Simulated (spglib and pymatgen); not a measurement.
Simulated powder pattern, Cu Kα, λ = 1.54184 Å (kinematic, ideal powder, no thermal factors, no anomalous dispersion; the 14 strongest lines at most, above 1 %, up to 2θ = 90°):

```
2θ (°)  I/Imax (%)
------  ----------
10.62           11
21.83           20
23.67           18
26.59           44
26.68           13
27.12          100
27.76           13
27.84           18
30.16           22
34.93           12
38.04           18
38.66           29
42.65           22
50.97           15
```

Problem. Which structure gives this pattern?
A) Sr2BN2Cl, Pnma (No. 62), a = 12.5395 Å, b = 4.2034 Å, c = 9.2810 Å, α = β = γ = 90.00°
B) Sr2BIN2, P2₁/m (No. 11), a = 10.4205 Å, b = 4.2394 Å, c = 13.4121 Å, α = γ = 90.00°, β = 91.42°
C) Eu2BIN2, P2₁/m (No. 11), a = 10.3106 Å, b = 4.1340 Å, c = 13.1272 Å, α = γ = 90.00°, β = 92.15°

Solution. B, Sr2BIN2, P2₁/m (No. 11), a = 10.4205 Å, b = 4.2394 Å, c = 13.4121 Å, α = γ = 90.00°, β = 91.42°

Other candidates: Eu2BIN2, DFT-relaxed, Materials Project mp-1192731; Sr2BN2Cl, DFT-relaxed, Materials Project mp-23131.

Structure: Materials Project mp-569810, relaxed with DFT. By spglib and pymatgen, symprec 0.01 Å.
